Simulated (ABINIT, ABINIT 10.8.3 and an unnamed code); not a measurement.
# K2TaNbO6 (Fm-3m): Bethe-Salpeter spectra with ABINIT

Aim: the absorption spectrum of K2TaNbO6 (Fm-3m) with electron-hole interaction, and what each part of the kernel does.

Program: ABINIT 10.8.3 and the unnamed code. Level of theory: PBEsol and many-body steps on it, plane waves. Results are calculated unless marked as measured.

This is a report of a sequence of runs, with most program output left out.

## Step 1: The structure

Symmetry: Fm-3m, No. 225, cubic system. The conventional cell has a = 8.089 Å, b = 8.089 Å, c = 8.089 Å, α = 90.00°, β = 90.00°, γ = 90.00°. Nearest to K lie 12 O at 2.86 Å. Nearest to Ta lie 6 O at 2.01 Å. Nearest to Nb lie 6 O at 2.03 Å. Nearest to O lie 1 Ta at 2.01 Å and 1 Nb at 2.03 Å and 4 K at 2.86 Å. Farther neighbours and most contacts between anions are not listed.

The cell and positions are those that the Materials Project relaxed with its own functionals (PBE, PBE+U or r2SCAN), kept fixed. Spin-orbit coupling is left out unless a step names it.

## Step 2: Empty states on the mesh, 2×2×2 mesh, 114 bands

This step: ABINIT 10.8.3; DFT, PBEsol, plane waves, norm-conserving pseudopotentials.

The sums over transitions need many empty states on a uniform mesh; this step solves for them.

run.abi

```
acell 3*1.0 Angstrom
rprim 
  -0.000000000000 4.044428000000 4.044428000000
  4.044428000000 -0.000000000000 4.044428000000
  4.044428000000 4.044428000000 -0.000000000000
ntypat 4
znucl 19 73 41 8
natom 10
typat 1 1 2 3 4 4 4 4 4 4
xred 
  0.250000000000 0.250000000000 0.250000000000
  0.750000000000 0.750000000000 0.750000000000
  0.500000000000 0.500000000000 0.500000000000
  0.000000000000 -0.000000000000 -0.000000000000
  0.749028000000 0.250972000000 0.250972000000
  0.250972000000 0.749028000000 0.749028000000
  0.250972000000 0.749028000000 0.250972000000
  0.749028000000 0.250972000000 0.749028000000
  0.250972000000 0.250972000000 0.749028000000
  0.749028000000 0.749028000000 0.250972000000
pp_dirpath "pseudos"
pseudos "K.upf, Ta.upf, Nb.upf, O.upf"
ecut 37
ngkpt 2 2 2
nshiftk 1
shiftk 0 0 0
kptopt 1
chksymbreak 0
iscf -2
irdden 1
istwfk *1
nband 114
nbdbuf 10
tolwfr 1e-09
nstep 60
prtvol 0
indata_prefix "in"
outdata_prefix "out"
tmpdata_prefix "tmp"
```

Command:

```console
$ OMP_NUM_THREADS=1 mpirun -n 4 abinit run.abi > log
```

This step gave:

```yaml
gap: 1.698 eV
k_of_the_valence_top: 0, 0, 0
k_of_the_conduction_bottom: 0, 0, 0
least_direct_gap: 1.698 eV
k_points_computed: 3
lowest_point_of_the_top_converged_band_above_the_valence_top: 29.79 eV
```

On this mesh the gap is 1.698 eV.

The density comes from a self-consistent run that is not shown.

## Step 3: Screening, 2×2×2 mesh, 104 bands, screening to 98 eV

The RPA dielectric matrix is built and inverted for each q.

This step: RPA screening on PBEsol, plane waves, norm-conserving pseudopotentials.

run.abi, as its differences from that of step 2:

```diff
@@ -28,10 +28,11 @@
 chksymbreak 0
-iscf -2
-irdden 1
 istwfk *1
-nband 114
-nbdbuf 10
-tolwfr 1e-09
-nstep 60
-prtvol 0
+occopt 1
+irdwfk 1
+optdriver 3
+nband 104
+ecuteps 3.6
+inclvkb 2
+awtr 1
+symchi 1
 indata_prefix "in"
```

Numbers from this step:

| Property | Result |
| --- | --- |
| ε∞ with local fields, on this mesh, along the program's q direction | 8.442 |
| the same without local fields | 8.901 |
| plasma frequency | 28.87 eV |
| plane waves in the screening matrix | 283 |

Local fields lower ε∞ by 5 %. On a Γ-centred mesh this coarse the value itself is usually too large, while a short band sum pulls it down.

## Step 4: Self-energy, 2×2×2 mesh, 104 bands, screening to 98 eV

The self-energy is evaluated for the states that the input lists, and the levels follow from it, in one-shot runs by the linearised quasiparticle equation.

This step: G0W0 on PBEsol, plane waves, norm-conserving pseudopotentials.

run.abi, as its differences from that of step 3:

```diff
@@ -31,8 +31,15 @@
 irdwfk 1
-optdriver 3
+optdriver 4
 nband 104
+gwcalctyp 0
+ecutsigx 37
+symsigma 1
+nkptgw 1
+kptgw 
+  0.0000000000 0.0000000000 0.0000000000
+bdgw 
+  38 43
 ecuteps 3.6
-inclvkb 2
-awtr 1
-symchi 1
+irdscr 1
+ppmodel 1
 indata_prefix "in"
```

This step gave:

| Item | Value |
| --- | --- |
| G0W0 gap on the points computed | 3.135 eV |
| starting gap on the mesh | 1.698 eV |
| k of the valence top | 0, 0, 0 |
| k of the conduction bottom | 0, 0, 0 |
| least direct G0W0 gap on the computed points | 3.135 eV |

The gap on the mesh goes from 1.70 eV to 3.13 eV, a correction of +1.44 eV.

The gap opens by 1.437 eV; the next steps shift the empty bands rigidly by 1.437 eV.

## Step 5: Excitons

Optical absorption needs the electron-hole interaction, solved here in a basis of vertical transitions on the mesh.

This step: Bethe-Salpeter equation on PBEsol with a scissors shift, plane waves, norm-conserving pseudopotentials.

run.abi, as its differences from that of step 4:

```diff
@@ -31,15 +31,17 @@
 irdwfk 1
-optdriver 4
-nband 104
-gwcalctyp 0
-ecutsigx 37
-symsigma 1
-nkptgw 1
-kptgw 
-  0.0000000000 0.0000000000 0.0000000000
-bdgw 
-  38 43
+optdriver 99
+bs_calctype 1
+mbpt_sciss 1.437 eV
+bs_loband 23
+nband 49
+bs_exchange_term 1
+bs_coulomb_term 11
+bs_coupling 0
+bs_algorithm 1
+bs_freq_mesh 0 9 0.05 eV
+zcut 0.15 eV
 ecuteps 3.6
+ecutwfn 18.5
+inclvkb 2
 irdscr 1
-ppmodel 1
 indata_prefix "in"
```

Numbers from this step:

```
direct gap of the transition levels                            : 3.135 eV
transitions in the window                                      : 1296
first strong exciton (over a fiftieth of the strongest listed) : 3.283 eV
lowest state                                                   : 2.574 eV
binding of the lowest state below the direct gap               : 0.5611 eV
Coulomb term of one mesh cell                                  : 0.4753 eV
```

The binding is 1.2 times the screened Coulomb term of one mesh cell (0.48 eV), so it is not shown settled.

The lowest state lies at 2.574 eV, 0.561 eV under the direct gap.

Lines within 3 meV are set at the lowest of them, and the highest group, which the list may cut short, is left out. Lines of the exciton spectrum (strongest = 100):

```tsv
position (eV)	lines merged	oscillator strength, relative
2.574	1	0.0
2.583	1	0.1
2.612	1	0.1
2.693	3	0.0
2.699	3	0.0
2.910	1	0.0
2.937	2	0.0
3.277	1	0.0
3.283	2	100
```

The ε₂ has structure finer than the step of the table below, so its rows give means over 0.25 eV, whole bins alone (the curve runs from 0 to 9 eV). Peaks (eV: height): BSE 3.300: 19.2, 3.650: 22.9, 5.000: 10.3, 6.100: 6.12, 7.100: 12.2, 8.600: 5.96; no electron-hole interaction 4.150: 25.9, 5.550: 12.4, 6.500: 7.91, 7.750: 7.37; Kohn-Sham, no shift 2.700: 26.3, 4.100: 12.5, 5.100: 7.87, 6.300: 7.41, 7.950: 9.02.

Mean over the three Cartesian directions of q; broadening 0.15 eV; transition window only. Limits: finite bands, cutoff and mesh; no spin-orbit coupling; coarse k mesh; exciton not shown settled in the k mesh. ε₂ against photon energy; means over each step:

```tsv
photon energy (eV)	BSE	no electron-hole interaction	Kohn-Sham, no shift
0.25	0.0244	0.0149	0.0504
0.50	0.0502	0.0305	0.106
0.75	0.0789	0.0472	0.174
1.00	0.113	0.0660	0.265
1.25	0.155	0.0880	0.401
1.50	0.210	0.115	0.633
1.75	0.286	0.148	1.10
2.00	0.401	0.193	2.41
2.25	0.590	0.255	7.54
2.50	0.946	0.346	15.0
2.75	1.77	0.493	20.6
3.00	4.63	0.758	6.23
3.25	15.2	1.34	2.55
3.50	17.9	3.17	2.01
3.75	16.2	9.39	3.33
4.00	4.86	18.2	9.73
4.25	2.34	16.8	9.07
4.50	2.11	4.66	3.74
4.75	4.24	2.28	3.63
5.00	9.51	2.12	7.22
5.25	8.94	4.38	6.29
5.50	4.35	11.0	2.73
5.75	2.89	7.44	1.72
6.00	5.27	3.22	2.84
6.25	4.48	4.46	6.59
6.50	2.26	7.57	6.28
6.75	2.86	5.36	3.04
7.00	8.59	2.23	2.76
7.25	7.46	1.80	2.10
7.50	3.49	3.65	1.92
7.75	2.48	7.11	4.87
8.00	3.23	5.36	7.90
8.25	3.14	2.90	3.02
8.50	4.92	2.57	1.49
8.75	4.25	1.97	1.42
```

## Step 6: Triplet (no exchange term)

run.abi, as its differences from that of step 5:

```diff
@@ -34,5 +34,5 @@
 mbpt_sciss 1.437 eV
-bs_loband 23
-nband 49
-bs_exchange_term 1
+bs_loband 27
+nband 46
+bs_exchange_term 0
 bs_coulomb_term 11
@@ -40,3 +40,3 @@
 bs_algorithm 1
-bs_freq_mesh 0 9 0.05 eV
+bs_freq_mesh 0 7 0.05 eV
 zcut 0.15 eV
```

The lowest triplet lies at 2.542 eV; without spin-orbit coupling triplets are dark, so no spectrum is read.

## Step 7: Beyond Tamm-Dancoff

run.abi, as its differences from that of step 6:

```diff
@@ -36,5 +36,5 @@
 nband 46
-bs_exchange_term 0
+bs_exchange_term 1
 bs_coulomb_term 11
-bs_coupling 0
+bs_coupling 1
 bs_algorithm 1
```

This step gave:

* direct gap of the transition levels: 3.135 eV
* transitions in the window: 672
* lowest state: 2.57 eV
* binding of the lowest state below the direct gap: 0.565 eV
* Coulomb term of one mesh cell: 0.4753 eV

The binding is 1.2 times the screened Coulomb term of one mesh cell (0.48 eV), so it is not shown settled.

The lowest state lies at 2.570 eV, 0.565 eV under the direct gap.

## Step 8: Dielectric constant by perturbation theory

This step: unnamed code; DFT, PBEsol, linear response to an electric field, plane waves, PAW.

The response to a uniform field gives ε∞, a yardstick for the screening that GW builds on its mesh.

input.yaml

```yaml
crystal:
  lattice:
    - [0.0, 4.044428, 4.044428]
    - [4.044428, 0.0, 4.044428]
    - [4.044428, 4.044428, 0.0]
  atoms:
    - { symbol: K, position: [0.25, 0.25, 0.25] }
    - { symbol: K, position: [0.75, 0.75, 0.75] }
    - { symbol: Ta, position: [0.5, 0.5, 0.5] }
    - { symbol: Nb, position: [0.0, 0.0, 0.0] }
    - { symbol: O, position: [0.749028, 0.250972, 0.250972] }
    - { symbol: O, position: [0.250972, 0.749028, 0.749028] }
    - { symbol: O, position: [0.250972, 0.749028, 0.250972] }
    - { symbol: O, position: [0.749028, 0.250972, 0.749028] }
    - { symbol: O, position: [0.250972, 0.250972, 0.749028] }
    - { symbol: O, position: [0.749028, 0.749028, 0.250972] }
kpoints:
  mp_grid: { grid: [6, 6, 6] }
hamiltonian:
  xc: pbesol
scf:
  occupations: { method: fixed }
dielectric: {}
```

Command:

```console
$ dft run input.yaml --threads 4 --pin off --max-ram 7372MiB --backend cpu --events-out ev --progress --plain --runs-dir out
```

Run time: 58 s. Hardware: 4 threads; peak memory 1.2 GiB.

The field response gives a mean ε∞ of 6.08, which the model screening below takes as its input.

## Step 9: Model screening

This step: ABINIT 10.8.3; Bethe-Salpeter equation on PBEsol with a scissors shift, plane waves, norm-conserving pseudopotentials.

run.abi, as its differences from that of step 7:

```diff
@@ -34,9 +34,9 @@
 mbpt_sciss 1.437 eV
-bs_loband 27
-nband 46
+bs_loband 23
+nband 49
 bs_exchange_term 1
-bs_coulomb_term 11
-bs_coupling 1
-bs_algorithm 1
-bs_freq_mesh 0 7 0.05 eV
+bs_coulomb_term 21
+bs_coupling 0
+bs_algorithm 2
+bs_freq_mesh 0 9 0.05 eV
 zcut 0.15 eV
@@ -45,3 +45,6 @@
 inclvkb 2
-irdscr 1
+mdf_epsinf 6.08
+irdden 1
+bs_haydock_niter 300
+bs_haydock_tol -0.02 0
 indata_prefix "in"
```

Command:

```console
$ OMP_NUM_THREADS=1 mpirun -n 4 abinit run.abi > log
```

This step gave:

```yaml
direct_gap_of_the_transition_levels: 3.135 eV
transitions_in_the_window: 1296
coulomb_term_of_one_mesh_cell: 0.6598 eV
```

The ε₂ has structure finer than the step of the table below, so its rows give means over 0.25 eV, whole bins alone (the curve runs from 0 to 9 eV). Peaks (eV: height): BSE 3.550: 25.4, 4.950: 10.2, 6.050: 6.98, 7.050: 11.7, 8.550: 6.28; no electron-hole interaction 4.150: 25.9, 5.550: 12.4, 6.500: 7.91, 7.750: 7.37; Kohn-Sham, no shift 2.700: 26.3, 4.100: 12.5, 5.100: 7.87, 6.300: 7.41, 7.950: 9.02.

Mean over the three Cartesian directions of q; broadening 0.15 eV; transition window only. Limits: finite bands, cutoff and mesh; no spin-orbit coupling; coarse k mesh; exciton not shown settled in the k mesh. ε₂ against photon energy; means over each step:

```tsv
photon energy (eV)	BSE	no electron-hole interaction	Kohn-Sham, no shift
0.25	0.0247	0.0149	0.0504
0.50	0.0509	0.0305	0.106
0.75	0.0802	0.0472	0.174
1.00	0.115	0.0660	0.265
1.25	0.158	0.0880	0.401
1.50	0.215	0.115	0.633
1.75	0.295	0.148	1.10
2.00	0.417	0.193	2.41
2.25	0.622	0.255	7.54
2.50	1.02	0.346	15.0
2.75	2.02	0.493	20.6
3.00	5.97	0.758	6.23
3.25	14.3	1.34	2.55
3.50	21.2	3.17	2.01
3.75	11.2	9.39	3.33
4.00	3.48	18.2	9.73
4.25	2.06	16.8	9.07
4.50	2.29	4.66	3.74
4.75	5.62	2.28	3.63
5.00	9.98	2.12	7.22
5.25	8.61	4.38	6.29
5.50	3.67	11.0	2.73
5.75	3.76	7.44	1.72
6.00	6.34	3.22	2.84
6.25	3.80	4.46	6.59
6.50	2.16	7.57	6.28
6.75	3.69	5.36	3.04
7.00	9.80	2.23	2.76
7.25	6.23	1.80	2.10
7.50	3.26	3.65	1.92
7.75	3.01	7.11	4.87
8.00	3.02	5.36	7.90
8.25	3.28	2.90	3.02
8.50	5.78	2.57	1.49
8.75	3.66	1.97	1.42
```

## Step 10: Empty states on the mesh, 4×4×4 mesh, 62 bands

This step: DFT, PBEsol, plane waves, norm-conserving pseudopotentials.

run.abi, as its differences from that of step 9:

```diff
@@ -23,28 +23,15 @@
 ecut 37
-ngkpt 2 2 2
+ngkpt 4 4 4
 nshiftk 1
-shiftk 0 0 0
-kptopt 1
+shiftk 0.11 0.21 0.31
+kptopt 3
 chksymbreak 0
+iscf -2
+irdden 1
 istwfk *1
-occopt 1
-irdwfk 1
-optdriver 99
-bs_calctype 1
-mbpt_sciss 1.437 eV
-bs_loband 23
-nband 49
-bs_exchange_term 1
-bs_coulomb_term 21
-bs_coupling 0
-bs_algorithm 2
-bs_freq_mesh 0 9 0.05 eV
-zcut 0.15 eV
-ecuteps 3.6
-ecutwfn 18.5
-inclvkb 2
-mdf_epsinf 6.08
-irdden 1
-bs_haydock_niter 300
-bs_haydock_tol -0.02 0
+nband 62
+nbdbuf 4
+tolwfr 1e-09
+nstep 60
+prtvol 0
 indata_prefix "in"
```

Numbers from this step:

| Item | Value |
| --- | --- |
| gap | 1.729 eV |
| k of the valence top | 0.0275, 0.0525, 0.0775 |
| k of the conduction bottom | 0.0275, 0.0525, 0.0775 |
| least direct gap | 1.729 eV |
| k points computed | 64 |
| lowest point of the top converged band, above the valence top | 10.69 eV |

On this mesh the gap is 1.729 eV.

## Step 11: Denser, shifted k mesh (4×4×4)

This step: Bethe-Salpeter equation on PBEsol with a scissors shift, plane waves, norm-conserving pseudopotentials.

run.abi, as its differences from that of step 10:

```diff
@@ -28,10 +28,23 @@
 chksymbreak 0
-iscf -2
+istwfk *1
+occopt 1
+irdwfk 1
+optdriver 99
+bs_calctype 1
+mbpt_sciss 1.437 eV
+bs_loband 29
+nband 49
+bs_exchange_term 1
+bs_coulomb_term 21
+bs_coupling 0
+bs_algorithm 2
+bs_freq_mesh 0 9 0.05 eV
+zcut 0.15 eV
+ecuteps 3
+ecutwfn 18.5
+inclvkb 2
+mdf_epsinf 6.08
 irdden 1
-istwfk *1
-nband 62
-nbdbuf 4
-tolwfr 1e-09
-nstep 60
-prtvol 0
+bs_haydock_niter 300
+bs_haydock_tol -0.02 0
 indata_prefix "in"
```

Numbers from this step:

| Quantity | Value |
| --- | --- |
| direct gap of the transition levels | 3.166 eV |
| transitions in the window | 6912 |
| Coulomb term of one mesh cell | 0.3299 eV |

The ε₂ has structure finer than the step of the table below, so its rows give means over 0.2 eV, whole bins alone (the curve runs from 0 to 9 eV). Peaks (eV: height): BSE 3.80: 8.14, 4.45: 7.40, 7.45: 5.49, 8.25: 5.98; no electron-hole interaction 4.20: 5.48, 5.15: 6.28, 6.85: 5.59; Kohn-Sham, no shift 2.75: 5.49, 3.70: 6.27, 5.40: 5.60, 7.70: 4.36.

Mean over the three Cartesian directions of q; broadening 0.15 eV; transition window only. Limits: finite bands, cutoff and mesh; no spin-orbit coupling; exciton not shown settled in the k mesh. The ε₂ by photon energy; means over each step:

```tsv
photon energy (eV)	BSE	no electron-hole interaction	Kohn-Sham, no shift
0.2	0.00877	0.00565	0.0158
0.4	0.0178	0.0114	0.0323
0.6	0.0272	0.0174	0.0504
0.8	0.0374	0.0237	0.0711
1.0	0.0487	0.0306	0.0959
1.2	0.0614	0.0381	0.127
1.4	0.0763	0.0465	0.169
1.6	0.0941	0.0561	0.230
1.8	0.116	0.0674	0.326
2.0	0.144	0.0809	0.503
2.2	0.180	0.0974	0.924
2.4	0.231	0.118	2.13
2.6	0.307	0.145	4.28
2.8	0.427	0.183	5.14
3.0	0.649	0.237	3.90
3.2	1.16	0.323	4.74
3.4	2.74	0.477	5.84
3.6	5.93	0.825	6.14
3.8	7.80	1.83	6.18
4.0	5.76	3.87	6.07
4.2	5.30	5.27	5.95
4.4	7.17	4.05	5.12
4.6	7.12	4.47	4.56
4.8	6.62	5.74	4.34
5.0	5.93	6.10	4.43
5.2	6.23	6.22	5.03
5.4	5.68	6.07	5.49
5.6	5.25	6.04	4.31
5.8	5.22	5.31	2.84
6.0	4.41	4.61	2.06
6.2	3.37	4.39	2.04
6.4	2.75	4.37	2.43
6.6	1.91	4.89	2.25
6.8	1.48	5.51	1.52
7.0	1.62	4.63	1.64
7.2	2.83	3.06	2.30
7.4	5.12	2.16	3.32
7.6	4.19	1.99	4.13
7.8	3.01	2.36	4.18
8.0	3.91	2.39	3.99
8.2	5.70	1.60	3.57
8.4	5.36	1.57	3.23
8.6	4.13	2.13	3.20
8.8	3.03	3.14	3.05
```

## Step 12: The runs together

```tsv
run	mesh	transitions	broadening (eV)	direct gap (eV)	lowest state (eV)	binding (eV)	mesh cell's term (eV)	tallest peak (eV)	height
excitons	2×2×2	1296	0.15	3.135	2.574	0.561	0.475	3.65	22.9
triplet (no exchange term)	2×2×2	672	0.15	3.135	2.542	0.593	0.475	-	-
beyond Tamm-Dancoff	2×2×2	672	0.15	3.135	2.570	0.565	0.475	3.65	22.4
model screening	2×2×2	1296	0.15	3.135	-	-	0.660	3.55	25.4
denser, shifted k mesh (4×4×4)	4×4×4	6912	0.15	3.166	-	-	0.330	3.80	8.14
```

## Step 13: Outcome

```
excitons                       : lowest state 2.574 eV (not settled in the k mesh)
triplet (no exchange term)     : lowest state 2.542 eV (not settled in the k mesh)
beyond Tamm-Dancoff            : lowest state 2.570 eV (not settled in the k mesh)
model screening                : tallest peak 3.5 eV
denser, shifted k mesh (4×4×4) : tallest peak 3.8 eV
```

On the 2×2×2 mesh the lowest exciton lies at 2.574 eV, 0.561 eV below the direct gap; one cell of the mesh carries a screened Coulomb term of 0.48 eV, so this binding is not shown settled. That state is dark or weak; the first strong one lies at 3.283 eV. Bindings below are those of the lowest state. Triplet (no exchange term), against «excitons (2×2×2)»: the lowest state moves by −0.032 eV (keys changed: bs_loband, nband, bs_exchange_term and bs_freq_mesh). Triplets are dark. Beyond Tamm-Dancoff, against «excitons (2×2×2)»: the lowest state stays within 0.01 eV (keys changed: bs_loband, nband, bs_coupling and bs_freq_mesh). Model screening, against «excitons (2×2×2)»: the tallest peak goes from 3.65 eV to 3.55 eV (keys changed: bs_coulomb_term, bs_algorithm, irdscr, mdf_epsinf, irdden, bs_haydock_niter and bs_haydock_tol). Denser, shifted k mesh (4×4×4), against «model screening (2×2×2)»: the tallest peak goes from 3.55 eV to 3.80 eV (keys changed: ngkpt, shiftk, kptopt, bs_loband, ecuteps and the band window). For «beyond Tamm-Dancoff» the program prints the energy to 0.01 eV alone, so further digits and smaller shifts mean nothing. Lines within a few meV of each other can be one level split by numerical noise, or distinct levels. Screening is static and electronic alone, and only transitions inside the band window count. The 2×2×2 mesh is coarse for this cell, which bears on the long-range parts of exchange and screening. The many-body steps are scalar-relativistic: spin-orbit coupling is not in them.

[Paths, hosts, dates, memory and timing lines, banners, echoed tables and standing remarks are left out of the program output.]

[Logs are printed without paths, hosts, clocks, repeated set-up lines and the standing remarks that a program may print on its own settings, such as how far it seeks lower states.]

[Runs of the session that timed out or met a known fault of the program may be left out.]

[Hosts, paths, dates, database ids (printed as entryN), source tags and the programs' standing remarks are cut or masked in the printed files.]

[G0W0 gaps are taken among the corrected bands and points alone; a level outside them can change the order at an edge.]

[Where the unnamed code stands beside ABINIT at settings called matched, ABINIT's density can come from a denser mesh and the files from another edition; pairs whose starting gaps differed by over 0.03 eV were left out, so agreement reads better than it is.]
